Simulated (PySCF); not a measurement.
Gas-phase reaction: InH2Cl + ClF = InCl2 + HF + H

Energies from PySCF, thermal terms from the rigid-rotor harmonic-oscillator model, ideal gas at 1 bar. † marks an energy on the PBE0/def2-TZVP geometry and frequencies; other levels use their own. MP2 and CCSD(T) freeze the core. Open shells (unrestricted): InCl2 (multiplicity 2), H (multiplicity 2); the rest are closed-shell singlets. B3LYP is the form with VWN-RPA correlation. In: scalar-relativistic def2 core potential, no spin-orbit coupling. InH2Cl, InCl2: computed as isolated molecules; such fragments, hydroxides, amides, oligomers or adducts are transient or little studied in the gas. MP2 isn't extrapolated to the basis-set limit; its ΔH°(298 K) is -168.2 kJ in def2-SVP and -156.3 kJ in def2-TZVPP. CCSD(T) isn't extrapolated to the basis-set limit; its ΔH°(298 K) is -136.4 kJ in def2-SVP and -123.2 kJ in def2-TZVPP. The harmonic model lacks anharmonicity and excited electronic states, which grow with temperature; levels with a mode under 35 cm⁻¹ are left out. Soft modes under 120 cm⁻¹ make the harmonic entropy rough for InCl2.

| level | ΔE electronic, kJ | ΔH°(298 K), kJ | ΔS°(298 K), J/K | ΔG°(2000 K), kJ |
|---|---|---|---|---|
| B3LYP/def2-TZVP† | -113 | -115 | 109 | -344 |
| CCSD(T)/def2-TZVPP† | -121 | -123 | 109 | -352 |
| HF/def2-TZVP† | -214 | -216 | 109 | -445 |
| MP2/def2-SVP† | -166 | -168 | 109 | -397 |
| MP2/def2-TZVPP† | -154 | -156 | 109 | -385 |
| PBE/def2-SVP | -116 | -117 | 109 | -346 |
| PBE/def2-TZVP† | -114 | -115 | 109 | -345 |
| PBE0/def2-QZVP† | -129 | -131 | 109 | -360 |
| LDA/def2-TZVP† | -74 | -76 | 109 | -305 |
| ωB97M-V/def2-TZVP† | -102 | -104 | 109 | -334 |
| ωB97X-V/def2-TZVP† | -98 | -100 | 109 | -329 |
ΔH° is lowest at HF/def2-TZVP† and highest at LDA/def2-TZVP†. No reference value is set beside these.
